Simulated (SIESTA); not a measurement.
Worked example: self-consistent single point of ZnSe (Imm2, 2 atoms in the cell) in SIESTA.

Method: LDA PW92, numerical atomic orbitals DZP, PseudoDojo LDA standard norm-conserving potentials (rewritten from UPF to PSML) run with SIESTA.

The change in words: 1 x 1 x 1 supercell, one Zn atom moved by 0.02 angstrom along z. Reference geometry:
```
ZnSe
1.0
    0.00000     2.82083     2.82083
    2.82083     0.00000     2.82083
    2.82083     2.82083     0.00000
Zn Se
1 1
Direct
  0.00000   0.00000   0.00000
  0.25000   0.25000   0.25000
```

Reference input (self-consistent single point, DFT, LDA PW92, numerical atomic orbitals DZP, PseudoDojo LDA standard norm-conserving potentials (rewritten from UPF to PSML)): XC.functional = LDA; XC.authors = PW92; potentials = PseudoDojo LDA standard; PAO.BasisSize = DZP; PAO.EnergyShift = 0.01 Ry; MeshCutoff = 300 Ry; kgrid.MonkhorstPack = 8 8 8; OccupationFunction = FD; ElectronicTemperature = 0.01 eV; MaxSCFIterations = 150; SCF.Mixer.Method = Pulay; SCF.Mixer.Weight = 0.2. This run's input differs from it in these lines:

```diff
@@ -18,3 +18,3 @@
 %block AtomicCoordinatesAndAtomicSpecies
-     0.000000000    0.000000000    0.000000000  1
+     0.000000000    0.000000000    0.037793860  1
      2.665293348    2.665293348    2.665293348  2
```

Output (repeated stretches shortened):

```
        iscf     Eharris(eV)        E_KS(eV)     FreeEng(eV)     dDmax    Ef(eV) dHmax(eV)
   scf:    1    -8929.989697    -8962.582043    -8962.582106  0.743137 -0.170994 34.519965
   scf:    2    -8988.780095    -8978.497087    -8978.497087  0.347283 -2.172354 11.367270
   scf:    3    -8980.751603    -8979.832805    -8979.832805  0.186797 -2.675073  3.618563
   scf:    4    -8979.710917    -8979.773458    -8979.773458  0.017033 -2.538805  4.347026
   scf:    5    -8980.026222    -8979.956572    -8979.956572  0.095372 -2.793941  0.403979
   scf:    6    -8979.957098    -8979.956838    -8979.956838  0.001148 -2.788119  0.372880
   scf:    7    -8979.958990    -8979.958311    -8979.958311  0.011524 -2.715326  0.010149
   scf:    8    -8979.958317    -8979.958314    -8979.958314  0.000513 -2.717065  0.003448
   scf:    9    -8979.958315    -8979.958314    -8979.958314  0.000135 -2.717652  0.001642
   scf:   10    -8979.958314    -8979.958314    -8979.958314  0.000073 -2.718117  0.000619
SCF Convergence by DM+H criterion
max |DM_out - DM_in|         :     0.0000727070
max |H_out - H_in|      (eV) :     0.0006192553
SCF cycle converged after 10 iterations

Using DM_out to compute the final energy and forces

siesta: E_KS(eV) =            -8979.9583

siesta: E_KS - E_eggbox =     -8979.9583

siesta: Atomic forces (eV/Ang):
     1   -0.000000   -0.000000   -0.137772
     2    0.000001    0.000001    0.133143
   Tot    0.000001    0.000001   -0.004629
   Max    0.137772
   Res    0.078218    sqrt( Sum f_i^2 / 3N )
   Max    0.137772    constrained

Stress tensor Voigt[x,y,z,yz,xz,xy] (kbar):       22.25       22.25       22.34       -0.00       -0.00       -5.58
(Free)E + p*V (eV/cell)    -8980.5825
Target enthalpy (eV/cell)    -8979.9583

siesta: Program's energy decomposition (eV):
siesta: FreeEng =     -8979.958314

   [... lines left out ...]
siesta:     0.013885   -0.003483   -0.000000
siesta:    -0.003483    0.013885   -0.000000
siesta:    -0.000000   -0.000000    0.013943

siesta: Cell volume =         44.890912 Ang**3

siesta: Pressure (static):
siesta:                Solid            Molecule  Units
siesta:          -0.00015144         -0.00016667  Ry/Bohr**3
siesta:          -0.01390438         -0.01530290  eV/Ang**3
siesta:         -22.27727118        -24.51795027  kBar
```

The run converged in 10 iterations. Against the reference run the free energy is nearly the same (within 1 meV/atom), the pressure moves little (-2.20 to -2.23 GPa), the largest force goes from 0.000 to 0.138 eV/Å and the gap on the mesh goes from 1.310 to 1.283 eV.

The starting cell has typed, rounded lattice constants, without a prior relaxation at this level. Its lattice was rescaled by up to half a per cent. For this run, on top of that: 1 x 1 x 1 supercell, one Zn atom moved by 0.02 angstrom along z. Values carry the incompleteness of an atom-centred basis.
